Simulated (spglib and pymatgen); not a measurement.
The cell below is in an arbitrary setting: basis, origin, orientation and order of atoms are not standard.

```xyz
13
Lattice="-4.5058 13.5175 -2.5118 4.5058 -4.5058 2.5118 4.5058 -4.5058 -2.5118" Properties=species:S:1:pos:R:3 pbc="T T T"
Al     7.5156    -7.4681    -0.5100
Al     3.0098    -0.1261    -3.0219
Al    -1.4961     9.4851    -3.0219
Al     3.0098     0.9440    -0.5100
Al     0.5216     7.4675    -3.0219
Al     1.5917    -1.5442    -0.5100
Al     0.9921     2.9616    -0.5100
Al     4.4278    -1.5442    -0.5100
Ce     3.0098     2.9616    -3.0219
Cr     5.2627    -3.7971    -1.7659
Cr     5.2627     0.7087    -1.7659
Cr     0.7568     5.2146    -1.7659
Cr     5.2627    -3.7971     0.7459
```

Task: Reduce this cell to its standard setting and name the space group.

Result: Tetragonal, point group 4/mmm, Pearson symbol tI26; the primitive cell holds 13 atoms. Sites, in one of the equivalent choices of origin:

Space group I4/mmm (No. 139); a = b = 9.0117 Å, c = 5.0237 Å, α = β = γ = 90.00°

| atom | site | symmetry | x | y | z |
|---|---|---|---|---|---|
| Ce | 2a | 4/mmm | 0.0000 | 0.0000 | 0.0000 |
| Al | 8i | m2m. | 0.0000 | 0.3426 | 0.0000 |
| Al | 8j | m2m. | 0.0000 | 0.2239 | 0.5000 |
| Cr | 8f | ..2/m | 0.2500 | 0.2500 | 0.2500 |

The structure is the DFT-relaxed one (GGA, GGA+U or r2SCAN) of Materials Project entry mp-1104474. (spglib and pymatgen; tolerance 0.01 Å.)
